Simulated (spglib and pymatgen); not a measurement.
```cif
data_Ba2Cu3DyO7
_chemical_formula_sum 'Ba2 Dy1 Cu3 O7'
_space_group_name_H-M_alt 'Pmmm'
_space_group_IT_number 47
_space_group_name_Hall '-P 2 2'
_cell_length_a 3.83806
_cell_length_b 3.94606
_cell_length_c 11.78567
_cell_angle_alpha 90.000
_cell_angle_beta 90.000
_cell_angle_gamma 90.000
loop_
_space_group_symop_operation_xyz
  'x, y, z'
  '-x, -y, -z'
  '-x, -y, z'
  'x, y, -z'
  'x, -y, -z'
  '-x, y, z'
  '-x, y, -z'
  'x, -y, z'
loop_
_atom_site_label
_atom_site_type_symbol
_atom_site_symmetry_multiplicity
_atom_site_Wyckoff_symbol
_atom_site_fract_x
_atom_site_fract_y
_atom_site_fract_z
_atom_site_occupancy
Ba1 Ba 2 q 0.00000 0.00000 0.31838 1
Dy1 Dy 1 a 0.00000 0.00000 0.00000 1
Cu1 Cu 2 t 0.50000 0.50000 0.14614 1
Cu2 Cu 1 h 0.50000 0.50000 0.50000 1
O1 O 2 t 0.50000 0.50000 0.33927 1
O2 O 2 r 0.00000 0.50000 0.11999 1
O3 O 1 d 0.50000 0.00000 0.50000 1
O4 O 2 s 0.50000 0.00000 0.12117 1
```

**Question.** Compute the powder pattern for Cu Kα1 radiation (λ = 1.54056 Å).

**Answer.** Simulated powder pattern, Cu Kα1, λ = 1.54056 Å (kinematic, ideal powder, no thermal factors, no anomalous dispersion; the 30 strongest lines at most, above 1 %, up to 2θ = 90°):

| 2θ (°) | d (Å) | I/Imax (%) | hkl |
|---|---|---|---|
| 7.49 | 11.786 | 25 | (001) |
| 22.51 | 3.946 | 14 | (010) |
| 22.61 | 3.929 | 12 | (003) |
| 23.16 | 3.838 | 8.5 | (100) |
| 32.12 | 2.784 | 92 | (013) |
| 32.52 | 2.751 | 96 | (110) |
| 32.59 | 2.745 | 100 | (103) |
| 38.08 | 2.361 | 8.1 | (014) |
| 38.15 | 2.357 | 4.5 | (005) |
| 38.49 | 2.337 | 5.7 | (104) |
| 39.97 | 2.254 | 30 | (113) |
| 45.96 | 1.973 | 29 | (020) |
| 46.18 | 1.964 | 18 | (006) |
| 47.33 | 1.919 | 27 | (200) |
| 57.47 | 1.602 | 39 | (123) |
| 57.61 | 1.599 | 35 | (116) |
| 58.35 | 1.580 | 34 | (213) |
| 62.30 | 1.489 | 3.5 | (214) |
| 64.87 | 1.436 | 4.0 | (117) |
| 67.19 | 1.392 | 11 | (026) |
| 68.10 | 1.376 | 17 | (220) |
| 68.27 | 1.373 | 11 | (206) |
| 76.28 | 1.247 | 7.6 | (033) |
| 76.49 | 1.244 | 8.1 | (130) |
| 76.60 | 1.243 | 4.1 | (019) |
| 76.85 | 1.239 | 4.6 | (109) |
| 78.53 | 1.217 | 7.5 | (310) |
| 78.57 | 1.216 | 7.6 | (303) |
| 80.99 | 1.186 | 3.7 | (133) |
| 86.25 | 1.127 | 11 | (226) |

Coordinates from mp-622105 of the Materials Project (computed, not measured). By spglib and pymatgen, symprec 0.01 Å.
